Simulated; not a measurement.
# Moving the knobs of a GW run on MoSeS (2H monolayer)

A base run on MoSeS (2H monolayer), then changed inputs.

Program: the unnamed code. Level of theory: G0W0 on LDA, plane waves, PAW; PAW set soft_1. Results are calculated unless marked as measured.

### 1. Set-up

The cell holds 3 atoms: 1 Mo, 1 S and 1 Se. Cell: a = 3.181 Å, b = 3.181 Å, c = 29.600 Å, α = 90.0°, β = 90.0°, γ = 120.0°. It derives from Mo1S1Se1. Vacuum lies along c.

The structure was relaxed with LDA. The runs that relaxed it are not among those shown. The Coulomb interaction is cut off across the vacuum.

### 2. The base run: 9×9×1 mesh, 382 empty bands, screening to 75 eV, PAW set soft_1 files

G0W0 replaces the xc potential by the self-energy, built once from these orbitals. Only a window of levels is corrected, while the sums run over the empty bands that the input names. This step takes PAW set soft_1 files.

The input, input.yaml:

```yaml
crystal:
  lattice:
    - [3.1812611196, 0.0, 0.0]
    - [-1.5906305598, 2.7550529456, 0.0]
    - [0.0, 0.0, 29.6]
  atoms:
    - { symbol: Mo, position: [0.3333333333, 0.6666666667, 0.502891074] }
    - { symbol: S, position: [0.6666666667, 0.3333333333, 0.5542045158] }
    - { symbol: Se, position: [0.6666666667, 0.3333333333, 0.4457954842] }
  periodic: [true, true, false]
kpoints:
  mp_grid: { grid: [9, 9, 1] }
hamiltonian:
  xc: lda
  pseudopotentials: { kind: paw, paw: { folder: soft_1 }, xc_functional: pbe }
scf:
  occupations: { method: fixed }
  convergence: { dr2_threshold: 1.0e-10 }
gw:
  n_empty_bands: 382
  ecut_chi: 75.0
  qp_bands: [v2, c2]
  qp_kpoints: band_edges
  screening: { model: contour_deformation }
```

Command:

```console
dft run input.yaml --threads 2 --pin off --max-ram 92160MiB --backend cuda --events-out ev --progress --plain --runs-dir out --devices 1 --max-vram 13GiB
```

Numbers of over 12 decimals in the logs are rounded to 6 here.

The log of the run:

```text
GPUs: using 1 of 1 available (devices: 1).
Engine: dft, x86_64-unknown-linux-gnu
Pseudopotentials: kind: paw
Pseudopotential: Mo, paw, valence charge 14, recommended cutoff 420 eV (normal), soft_1/Mo.paw
Pseudopotential: S, paw, valence charge 6, recommended cutoff 420 eV (normal), soft_1/S.paw
Pseudopotential: Se, paw, valence charge 16, recommended cutoff 420 eV (normal), soft_1/Se.paw
Functional definition: SPW92
  exchange = slater_x
  correlation = pw_c
device memory: the entry about to start is reckoned to put 1.3 GiB on a device that reports 49.7 GiB free (of which the cap on the GPU budget leaves the run 13.0 GiB)
GPU FFT provider: cuFFT
GPU libraries: cuBLAS 13.8.2, cuFFT 12.4.0, cuSOLVER 12.3.4
Crystal: 3 atoms, lattice volume = 259.430 Å³
Basis set: ecut = 420 eV, 5079 PW (Γ)
Bands: 22, of which v1, the nominal top of the filled ones, is band 18 counted from 1 (17 counted from 0)
Symmetry: 6 space group operations
Space group: P3m1 (ITA 156), of the structure as read, at distance tolerance 6.4e-5 Å
k-points: 12 of 81 (time reversal used)
Non-local potential: Mo, projectors of the file, l = 0: 3, l = 1: 2, l = 2: 2, l = 3: 1
Non-local potential: S, projectors of the file, l = 0: 2, l = 1: 2, l = 2: 1
Non-local potential: Se, projectors of the file, l = 0: 2, l = 1: 2, l = 2: 3, l = 3: 1
PAW form: soft (Blöchl's): semilocal exchange-correlation on the pseudo side does not see the compensation charge
PAW frozen core: Mo, regenerated for the run's functional, and the local potential with it (the file was generated under x = pbe(κ = 0.804, μ = 0.219515), c = pbe(β = 0.066725))
PAW frozen core: S, regenerated for the run's functional, and the local potential with it (the file was generated under x = pbe(κ = 0.804, μ = 0.219515), c = pbe(β = 0.066725))
PAW frozen core: Se, regenerated for the run's functional, and the local potential with it (the file was generated under x = pbe(κ = 0.804, μ = 0.219515), c = pbe(β = 0.066725))
PAW one-centre angular grid: Mo, 590 points (default); XC on 64 Gauss nodes
PAW one-centre angular grid: S, 110 points (default); XC on 64 Gauss nodes
PAW one-centre angular grid: Se, 590 points (default); XC on 64 Gauss nodes
Initial density: superposition of atomic densities (neutral atoms: chi_scale 0, normalization atom)
Initial wavefunctions: pseudopotential atomic-orbital guess
GPU buffer pool allocated for 115200 grid points (all kernels)
GPU transforms: local potential and band sums: pruned to the plane-wave sphere, on 24×24×200
Functional: x = slater, c = lda
SCF iter   1: F=—  HF=-11099.381660 eV  |F-HF|=—  |Δ(HF+E_count)|=         —  Δρ=3.60e-2  dr2=4.90e0  ethr=3.10e-3  ⟨swp⟩=7.0  Hψ=1522  notcnv=0  defer=19
[...]
NSCF: frozen V_eff on 12 k-points
G₀W₀ screening: q 1/12
[... further progress lines ...]
device memory: the entry about to start is reckoned to put 0.7 GiB on a device that reports 60.1 GiB free (of which the cap on the GPU budget leaves the run 13.0 GiB)
NSCF: frozen V_eff on 1 k-points
SCF converged after 14 iterations
Free energy (F): -11098.116164 eV
Harris-Foulkes:  -11098.116164 eV  (|F-HF|=5.28e-11)
Internal energy: -11098.116164 eV  (E = F + TS)
E sigma→0 (E₀):  -11098.116164 eV
Fermi energy:    -5.884358 eV
--- Per-component energies (eV) ---
  E_band       = -1106.865441
  E_kinetic    = 642.975711
  E_local      = -82894.489410  (includes V_loc(G=0)·N_el)
  E_nonlocal   = -161.335090
  E_hartree    = 41034.108535
  E_xc         = -349.519055
  E_vxc        = -394.608803  (∫ρ·V_xc dr)
  E_paw        = -5722.575601  (= ΣΔE_a)
  E_vpaw       = -367.624165  (= ΣTr[D̂ρ^β])
  E_aug_tail   = -0.000324  (compensation charges beyond the density's cutoff)
  E_ewald      = 36349.875698
  E_core_change = 2.843373  (= ΣΔE_core)
  E_smearing   = -0.000000  (= −TS)
  E_closure    = 0.000000  (closes the sum)
  Σ components = -11098.116164   (vs F -11098.116164, Δ=0.00e0)
--- Band table (eV; the first three rows and the last of 12) ---
  k-point 0: bands = [... 14 lower, -7.9103, -7.0342, -7.0342, -5.9818, -2.8567, -2.8567, -2.4849, -2.4849]
  k-point 1: bands = [... 14 lower, -8.2138, -7.2723, -6.9344, -6.0281, -3.2392, -3.0865, -2.7989, -2.5055]
  k-point 2: bands = [... 14 lower, -8.1837, -7.3732, -7.1870, -6.4318, -3.8822, -3.2583, -3.0309, -1.9944]
  k-point 11: bands = [... 14 lower, -9.3457, -8.8652, -8.0124, -5.8844, -4.1290, -3.0266, -2.3165, -0.8974]
--- G₀W₀: contour deformation, 7 samples at zero and on the imaginary axis and 2 off it, 81 q-points, 382 empty bands' worth ---
  eigenvalues of the whole cell's RPA ε∞ on this k-mesh (on a slab, of 1 + 4πα/V) = 1.1746, 4.1100, 4.1100; static W/v taken at q = 0 is 0.458990
  gw.qp_kpoints: band_edges: 12 of 12 stored k-points solved, in 1 pass; an edge of the gap read off the rows below is read off those points alone
    ik  band        ε_KS         Σx   Σc(E_QP)       V_xc       Z   E_QP_lin       E_QP  E_QP is
     0    17     -7.0342   -20.3110     1.2042   -19.2656  0.7230    -6.8760    -6.8754  root
     0    18     -5.9818   -18.3597     0.8843   -17.5338  0.7207    -5.9235    -5.9234  root
     0    19     -2.8567   -13.8025    -4.0352   -18.6884  0.7190    -1.9802    -2.0060  root
     0    20     -2.8567   -13.8025    -4.0352   -18.6884  0.7190    -1.9802    -2.0060  root
     1    17     -6.9344   -18.6617     1.5256   -17.0566  0.7302    -7.0140    -7.0138  root
     1    18     -6.0281   -18.6813     0.9677   -17.7757  0.7199    -5.9660    -5.9659  root
     1    19     -3.2392   -13.4881    -3.8391   -18.1719  0.7288    -2.3694    -2.3945  root
     1    20     -3.0865   -13.5807    -4.0409   -18.4656  0.7207    -2.2172    -2.2424  root
[...]
11    17     -8.0124   -19.8223     2.5384   -17.1409  0.6888    -8.1563    -8.1555  root
    11    18     -5.8844   -19.0466     0.3705   -18.8929  0.7235    -5.6684    -5.6675  root
    11    19     -4.1290   -16.0517    -3.7233   -20.7122  0.7192    -3.1670    -3.1918  root
    11    20     -3.0266   -12.8239    -4.2582   -17.9770  0.7270    -2.1040    -2.1317  root
```

Wall time 91 s (1 × NVIDIA H100 80GB HBM3 (shared by 6 runs) with 2 threads of AMD EPYC 7R13 (Zen 3), shared host); peak memory 1.9 GiB.

Reading the cycles: dr2 is the Hartree energy of the density residual (eV), the measure of convergence; HF is the Harris–Foulkes estimate of the energy, which meets the free energy F at convergence.

Numbers from this step:

| Property | Result |
| --- | --- |
| bands summed | 400 |
| plane waves in the screening matrix | 365 |
| q-points in the mesh | 81 |
| G0W0 gap on the mesh | 2.431 eV |
| k of the valence top | 0.3333, 0.3333, 0 |
| k of the conduction bottom | 0.1111, 0.2222, 0 |
| starting gap on the mesh | 1.755 eV |
| Z at the valence top | 0.7235 |
| Z at the conduction bottom | 0.7306 |
| least direct G0W0 gap on the computed points | 2.476 eV |

The gap on the mesh goes from 1.76 eV to 2.43 eV, a correction of +0.68 eV, though a band edge has moved to another state.

### 3. Variant: other PAW set

This step: G0W0 on LDA, plane waves, PAW.

input.yaml: that of step 2 with these lines changed.

```diff
@@ -11,12 +11,11 @@
 kpoints:
-  mp_grid: { grid: [9, 9, 1] }
+  mp_grid: { grid: [6, 6, 1] }
 hamiltonian:
   xc: lda
-  pseudopotentials: { kind: paw, paw: { folder: soft_1 }, xc_functional: pbe }
+  pseudopotentials: { kind: paw, source: jth }
 scf:
   occupations: { method: fixed }
-  convergence: { dr2_threshold: 1.0e-10 }
 gw:
-  n_empty_bands: 382
-  ecut_chi: 75.0
+  n_empty_bands: 589
+  ecut_chi: 100
   qp_bands: [v2, c2]
```

The log of the run:

```text
Warning: <dir> the checks of this Mo dataset prove no rule for summing its radial tables, as where they were carried onto another mesh than they were made on, and Gregory's rule is taken, under which a leading mesh point left out moves its sums only by what lay on the interval it spanned. That does not make them correct, and they differ from Quantum ESPRESSO's on this file; a re-export a fraction of a mesh step off can move them. hamiltonian.pseudopotentials.radial_quadrature: simpson_from_first_knot sums it by `pw.x`'s rule; on a PAW file no value gives `pw.x`'s numbers. What more to know: hamiltonian.pseudopotentials.radial_quadrature, in the input reference
Warning: <dir> the checks of this S dataset prove no rule for summing its radial tables, as where they were carried onto another mesh than they were made on, and Gregory's rule is taken, under which a leading mesh point left out moves its sums only by what lay on the interval it spanned. That does not make them correct, and they differ from Quantum ESPRESSO's on this file; a re-export a fraction of a mesh step off can move them. hamiltonian.pseudopotentials.radial_quadrature: simpson_from_first_knot sums it by `pw.x`'s rule; on a PAW file no value gives `pw.x`'s numbers. What more to know: hamiltonian.pseudopotentials.radial_quadrature, in the input reference
[...]
NSCF: frozen V_eff on 7 k-points
[...]
G₀W₀ screening: q 1/7
[... further progress lines ...]
SCF converged after 12 iterations
Free energy (F): -8195.801006 eV
[...]
Internal energy: -8195.801006 eV  (E = F + TS)
E sigma→0 (E₀):  -8195.801006 eV
Fermi energy:    -5.858921 eV
[...]
--- Band table (eV; the first three rows and the last of 7) ---
  k-point 0: bands = [... 9 lower, -7.9009, -7.0132, -7.0132, -5.9650, -2.8347, -2.8347, -2.4690, -2.4690]
  k-point 1: bands = [... 9 lower, -8.0901, -7.4076, -6.9888, -6.1552, -3.6420, -3.1407, -3.0002, -2.2335]
  k-point 2: bands = [... 9 lower, -8.5765, -7.5925, -6.8697, -6.8247, -3.7089, -3.5450, -2.4294, -1.5871]
  k-point 6: bands = [... 9 lower, -9.3409, -8.8552, -8.0076, -5.8589, -4.1005, -3.0121, -2.2893, -0.8561]
[...]
0    12     -7.0132   -20.2539     1.1880   -19.2123  0.7198    -6.8673    -6.8668  root
     0    13     -5.9650   -18.3367     0.8852   -17.5196  0.7177    -5.8970    -5.8969  root
     0    14     -2.8347   -13.7885    -4.1674   -18.6942  0.7146    -2.0766    -2.0964  root
     0    15     -2.8347   -13.7885    -4.1674   -18.6942  0.7146    -2.0766    -2.0964  root
     1    12     -6.9888   -18.0801     1.6123   -16.1548  0.7258    -7.3045    -7.3017  root
     1    13     -6.1552   -18.9497     1.0688   -17.9216  0.7143    -6.1145    -6.1144  root
     1    14     -3.6420   -13.1901    -3.7864   -17.7591  0.7268    -2.8390    -2.8595  root
     1    15     -3.1407   -13.6774    -4.1848   -18.7340  0.7232    -2.2417    -2.2689  root
[...]
6    12     -8.0076   -19.8189     2.4028   -17.1565  0.6858    -8.2699    -8.2672  root
     6    13     -5.8589   -19.1284     0.4819   -18.9118  0.7198    -5.5949    -5.5935  root
     6    14     -4.1005   -16.0039    -3.7374   -20.7658  0.7150    -3.0411    -3.0760  root
     6    15     -3.0121   -12.7086    -4.2317   -17.8582  0.7242    -2.0627    -2.0942  root
```

It took 78 s on 1 × NVIDIA H100 80GB HBM3 (shared by 6 runs) with 2 threads; peak memory 5.5 GiB.

The G0W0 gap on the mesh is 2.309 eV.

Against the base:

| setting | base | variant |
| --- | --- | --- |
| files | PAW set soft_1 | JTH PAW |
| mesh | 9×9×1 | 6×6×1 |
| empty bands | 382 | 589 |
| screening cutoff (eV) | 75.0 | 100 |

| quantity | variant | base |
| --- | --- | --- |
| starting gap on the mesh | 1.749 | 1.755 |
| G0W0 gap on the mesh | 2.309 | 2.431 |
| least direct G0W0 gap on the computed points | 2.518 | 2.476 |
| Z at the valence top | 0.720 | 0.723 |
| Z at the conduction bottom | 0.729 | 0.731 |

### 4. Results

- base: 2.43 eV, 91 s
- other PAW set: 2.31 eV, 78 s

**Reading.** Other PAW set: the gap moves by −0.12 eV (the plane-wave cutoff goes from 420 to 1800 eV). The variant differs from the base in files, mesh, empty bands and screening cutoff together, so the change can't be laid to one of them. All runs here use a coarse mesh and modest cutoffs; they test settings and are not final values. The mesh in the plane is coarse for a sheet; gap and any exciton binding can still move on denser ones. The many-body steps are scalar-relativistic: spin-orbit coupling is not in them.

[Paths, hosts, dates, memory and timing lines, banners, echoed tables and standing remarks are left out of the program output.]

[Logs are printed without paths, hosts, clocks, repeated set-up lines and the standing remarks that a program may print on its own settings, such as how far it seeks lower states.]

[Runs of the session that timed out or met a known fault of the program may be left out.]

[Cells called generated may have been cut or substituted from an entry of the Crystallography Open Database or the Materials Project.]

[Hosts, paths, dates, database ids (printed as entryN), source tags and the programs' standing remarks are cut or masked in the printed files.]
